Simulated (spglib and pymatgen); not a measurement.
# KLaCuTe$_{4}$ structure problem

```yaml
crystal:
  lattice:
    - [4.49221, 0.00000, 0.00000]
    - [0.00000, 4.49221, 0.00000]
    - [0.00000, 0.00000, 21.26251]
  atoms:
    - { symbol: K, position: [0.00000, 0.50000, 0.13798] }
    - { symbol: K, position: [0.50000, 0.00000, 0.86202] }
    - { symbol: La, position: [0.00000, 0.50000, 0.60231] }
    - { symbol: La, position: [0.50000, 0.00000, 0.39769] }
    - { symbol: Cu, position: [0.00000, 0.00000, 0.00000] }
    - { symbol: Cu, position: [0.50000, 0.50000, 0.00000] }
    - { symbol: Te, position: [0.00000, 0.00000, 0.72209] }
    - { symbol: Te, position: [0.50000, 0.50000, 0.72209] }
    - { symbol: Te, position: [0.50000, 0.50000, 0.27791] }
    - { symbol: Te, position: [0.00000, 0.00000, 0.27791] }
    - { symbol: Te, position: [0.00000, 0.50000, 0.44182] }
    - { symbol: Te, position: [0.50000, 0.00000, 0.55818] }
    - { symbol: Te, position: [0.00000, 0.50000, 0.93001] }
    - { symbol: Te, position: [0.50000, 0.00000, 0.06999] }
```

**Question.** Give the reciprocal lattice vectors (with 2π) and the volume of the Brillouin zone.

**Answer.** rows in 1/Å:
```
1.3987  0.0000  0.0000
0.0000  1.3987  0.0000
0.0000  0.0000  0.2955
```

Zone volume 0.5781 Å⁻³.

**Question.** Reduce the Γ-centred 8×8×2 Monkhorst–Pack mesh by symmetry and time reversal: how many points are left?

**Answer.** 30 of 128.

Structure: Materials Project mp-1211368, relaxed with DFT. (spglib and pymatgen; tolerance 0.01 Å.)
